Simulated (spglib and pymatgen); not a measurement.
# Nd2(ReB2)3: one structure

```
Nd2(ReB2)3
1.0
    3.40698    -5.32414     0.00000
    3.40698     5.32414     0.00000
   -0.11329     0.00000     7.62426
Nd Re B
4 6 12
Cartesian
  4.97411   1.85078   1.33097
  1.72656  -1.85078   6.29329
  1.78321   1.85078   2.48116
  4.91746  -1.85078   5.14310
  3.37866  -0.89275   1.90606
  3.32201   0.89275   5.71819
  0.65924  -0.98709   3.14684
  6.04144   0.98709   4.47742
  6.09808  -0.98709   0.66529
  0.60259   0.98709   6.95897
  5.42963  -0.48503   2.80702
  1.27104   0.48503   4.81723
  1.32769  -0.48503   1.00511
  5.37298   0.48503   6.61915
  4.27271  -2.27479   0.15005
  2.42796   2.27479   7.47421
  2.48460  -2.27479   3.66208
  4.21607   2.27479   3.96217
  4.01110  -0.48577   7.36480
  2.68957   0.48577   0.25945
  2.63292  -0.48577   4.07158
  4.06775   0.48577   3.55268
```

Compute the reciprocal basis b1, b2, b3 (a_i·b_j = 2π δ_ij).

rows in 1/Å:
```
 0.9221  -0.5901   0.0137
 0.9221   0.5901   0.0137
 0.0000   0.0000   0.8241
```

Zone volume 0.8968 Å⁻³.

How many irreducible k-points remain of a Γ-centred 4×4×3 mesh, with time reversal?

17 of 48.

The structure is the DFT-relaxed one (GGA, GGA+U or r2SCAN) of Materials Project entry mp-1190986. Analysis: spglib and pymatgen, 0.01 Å.
